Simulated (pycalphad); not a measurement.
Source of the numbers: pycalphad with the COST 507 light-alloy database (1999); pressure 1 atm. No gas phase is included, though pure Mg would boil below 1600 K. These are 1990s assessments: newer ones move some temperatures and phases. Diffusion is slow at the low end, where real alloys seldom reach equilibrium.

Question: How does the equilibrium phase assembly of Al-52.71Mg (wt.%) change on cooling from 1600 K to 360 K?

Answer: 
```json
[
 {"T (K)": "736.3", "phases above": "LIQUID", "phases below": "ALMG_GAMMA + LIQUID"},
 {"T (K)": "735.2", "phases above": "ALMG_GAMMA + LIQUID", "phases below": "ALMG_GAMMA"},
 {"T (K)": "443.5", "phases above": "ALMG_GAMMA", "phases below": "ALMG_BETA + ALMG_GAMMA"}
]
```
Changes were sought between steps of 40 K, so a narrower field can be missed.

Database names, with the compositions (at.%) that they take in these runs: ALMG_GAMMA: Mg 55-57 Al 43-45; ALMG_BETA: Al 61 Mg 39.
